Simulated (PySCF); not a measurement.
Gas-phase reaction: HOBr + H₂O → HBr + H₂O₂

Method: PySCF energies (xtb for GFN2) plus ideal-gas RRHO corrections (1 bar). S°(298 K) at PBE0/def2-TZVP differs from the NASA 1993 table for H₂O₂ (-8 J/mol/K); whether the harmonic model or the table's entry is off was not settled. † marks an energy on the PBE0/def2-TZVP geometry and frequencies; other levels use their own. CCSD(T) freezes the core. All species are closed-shell singlets. Br: all electrons, no relativistic terms. No R ln 2 is added for the mirror-image form of H₂O₂. CCSD(T) isn't extrapolated to the basis-set limit; its ΔH°(298 K) is 92.8 kJ in def2-SVP and 125.4 kJ in def2-TZVPP. The harmonic model lacks anharmonicity and excited electronic states, which grow with temperature; levels with a mode under 35 cm⁻¹ are left out. Internal rotation in H₂O₂ is treated as a harmonic vibration of one conformer, which makes the entropy rough. Warning, point group unlike the PBE0 one: H₂O₂ (GFN2-xTB).

ΔH° and ΔS° at 298 K: BLYP/def2-TZVP† 119 kJ, -11 J/K; CCSD(T)/def2-TZVPP† 125 kJ, -11 J/K; GFN2-xTB 95 kJ, -8 J/K; HF/def2-TZVP† 122 kJ, -11 J/K; ωB97X-V/def2-TZVP† 116 kJ, -11 J/K.

Q: With the heat capacities included, give log10 K (1 bar) at 600, 800, 1200, 1800, 2500 K from BLYP/def2-TZVP†, CCSD(T)/def2-TZVPP†, GFN2-xTB, HF/def2-TZVP†, ωB97X-V/def2-TZVP†.

A: 
| T (K) | BLYP/def2-TZVP† | CCSD(T)/def2-TZVPP† | GFN2-xTB | HF/def2-TZVP† | ωB97X-V/def2-TZVP† |
|---|---|---|---|---|---|
| 600 | -10.9 | -11.5 | -8.7 | -11.2 | -10.7 |
| 800 | -8.3 | -8.7 | -6.6 | -8.5 | -8.1 |
| 1200 | -5.7 | -6.0 | -4.5 | -5.8 | -5.6 |
| 1800 | -3.9 | -4.1 | -3.1 | -4.0 | -3.8 |
| 2500 | -2.8 | -3.0 | -2.2 | -2.9 | -2.8 |
